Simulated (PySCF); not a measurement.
Gas-phase reaction: SiO(OH)2 + H2O = Si(OH)4

Method: PySCF energies plus ideal-gas RRHO corrections (1 bar). † marks an energy on the PBE0/def2-TZVP geometry and frequencies; other levels use their own. MP2 freezes the core. All species are closed-shell singlets. SiO(OH)2: computed as isolated molecules; such fragments, hydroxides, amides, oligomers or adducts are transient or little studied in the gas. MP2 isn't extrapolated to the basis-set limit; its ΔH°(298 K) is -289.5 kJ in def2-SVP and -286.3 kJ in def2-TZVPP. The harmonic model lacks anharmonicity and excited electronic states, which grow with temperature; levels with a mode under 35 cm⁻¹ are left out. Internal rotation in SiO(OH)2, Si(OH)4 is treated as a harmonic vibration of one conformer, which makes the entropy rough.

```
level               ΔE electronic, kJ  ΔH°(298 K), kJ  ΔS°(298 K), J/K  ΔG°(1200 K), kJ
------------------  -----------------  --------------  ---------------  ---------------
HF/def2-TZVP†                    -323            -318             -151             -146
M06-2X/def2-TZVP†                -318            -313             -151             -141
MP2/def2-SVP†                    -295            -290             -151             -118
PBE/def2-TZVP†                   -269            -263             -151              -92
PBE0/def2-QZVP†                  -294            -288             -151             -117
PBE0/def2-TZVP                   -297            -292             -151             -120
ωB97M-V/def2-TZVP†               -303            -297             -151             -126
ωB97X-V/def2-TZVP†               -305            -300             -151             -128
```
ΔH° is lowest at HF/def2-TZVP† and highest at PBE/def2-TZVP†. No reference value is set beside these.
